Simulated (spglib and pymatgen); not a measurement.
Space group Pnma (No. 62); a = 8.1096 Å, b = 4.0271 Å, c = 10.6083 Å, α = 90.00°, β = 90.00°, γ = 90.00°

```json
[
 {"atom": "Y", "site": "4c", "symmetry": ".m.", "x": "0.1866", "y": "0.2500", "z": "0.0093"},
 {"atom": "Al", "site": "4c", "symmetry": ".m.", "x": "0.0541", "y": "0.2500", "z": "0.5832"},
 {"atom": "Al", "site": "4c", "symmetry": ".m.", "x": "0.3851", "y": "0.2500", "z": "0.2838"},
 {"atom": "Al", "site": "4c", "symmetry": ".m.", "x": "0.1435", "y": "0.7500", "z": "0.2233"},
 {"atom": "Ni", "site": "4c", "symmetry": ".m.", "x": "0.1069", "y": "0.2500", "z": "0.3575"}
]
```

### Question
Compute the powder pattern for neutron radiation (λ = 1.5401 Å).

### Answer
Simulated powder pattern, neutron, λ = 1.5401 Å (kinematic, ideal powder, no thermal factors, coherent scattering alone; the 30 strongest lines at most, above 1 %, up to 2θ = 90°):

```json
[
 {"2θ (°)": "13.73", "I/Imax (%)": "20", "hkl": "(101)"},
 {"2θ (°)": "23.46", "I/Imax (%)": "23", "hkl": "(201)"},
 {"2θ (°)": "23.60", "I/Imax (%)": "21", "hkl": "(011)"},
 {"2θ (°)": "27.49", "I/Imax (%)": "20", "hkl": "(103)"},
 {"2θ (°)": "31.27", "I/Imax (%)": "32", "hkl": "(210)"},
 {"2θ (°)": "35.51", "I/Imax (%)": "100", "hkl": "(113)"},
 {"2θ (°)": "35.65", "I/Imax (%)": "48", "hkl": "(212)"},
 {"2θ (°)": "40.60", "I/Imax (%)": "13", "hkl": "(204)"},
 {"2θ (°)": "41.06", "I/Imax (%)": "47", "hkl": "(311)"},
 {"2θ (°)": "44.07", "I/Imax (%)": "19", "hkl": "(105)"},
 {"2θ (°)": "44.65", "I/Imax (%)": "16", "hkl": "(400)"},
 {"2θ (°)": "44.97", "I/Imax (%)": "55", "hkl": "(020)"},
 {"2θ (°)": "46.68", "I/Imax (%)": "24", "hkl": "(214)"},
 {"2θ (°)": "47.95", "I/Imax (%)": "16", "hkl": "(313)"},
 {"2θ (°)": "51.11", "I/Imax (%)": "14", "hkl": "(411)"},
 {"2θ (°)": "57.41", "I/Imax (%)": "15", "hkl": "(501)"},
 {"2θ (°)": "61.62", "I/Imax (%)": "24", "hkl": "(216)"},
 {"2θ (°)": "61.98", "I/Imax (%)": "26", "hkl": "(414)"},
 {"2θ (°)": "62.18", "I/Imax (%)": "13", "hkl": "(224)"},
 {"2θ (°)": "64.79", "I/Imax (%)": "20", "hkl": "(125)"},
 {"2θ (°)": "65.23", "I/Imax (%)": "17", "hkl": "(420)"},
 {"2θ (°)": "73.64", "I/Imax (%)": "16", "hkl": "(325)+(132)"},
 {"2θ (°)": "75.75", "I/Imax (%)": "21", "hkl": "(521)"},
 {"2θ (°)": "76.76", "I/Imax (%)": "29", "hkl": "(133)"},
 {"2θ (°)": "76.85", "I/Imax (%)": "14", "hkl": "(232)"},
 {"2θ (°)": "80.27", "I/Imax (%)": "17", "hkl": "(331)"},
 {"2θ (°)": "83.74", "I/Imax (%)": "25", "hkl": "(614)"},
 {"2θ (°)": "85.74", "I/Imax (%)": "25", "hkl": "(209)+(702)"},
 {"2θ (°)": "85.80", "I/Imax (%)": "14", "hkl": "(019)"},
 {"2θ (°)": "88.12", "I/Imax (%)": "37", "hkl": "(507)+(711)"}
]
```

Coordinates from mp-4054 of the Materials Project (computed, not measured). (spglib and pymatgen; tolerance 0.01 Å.)
